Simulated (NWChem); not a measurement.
```csv
,SMILES,formula,geometry optimised at
A,C[C@H]1C[SiH2][C@@H]1N,C4H11NSi,PBE-D3(BJ)/def2-SVP
B,[SiH2](C([SiH3])=O)F,CH5FOSi2,PBE0/def2-SVP
C,COCC(C)OC(C)=O,C6H12O3,B3LYP/6-31G* (spherical d)
D,N#CC1=CO[SiH2]1,C3H3NOSi,PBE0/def2-SVP
```

Question: Rank by solvation free energy in water, lowest first, as NWChem gives it at PBE0/def2-SVP with SMD on gas-phase geometries. Flexible species stand in one conformer each, which need not be the lowest.

Answer: C (-4.2 kcal/mol), D (-3.5 kcal/mol), A (-0.8 kcal/mol), B (1.0 kcal/mol)
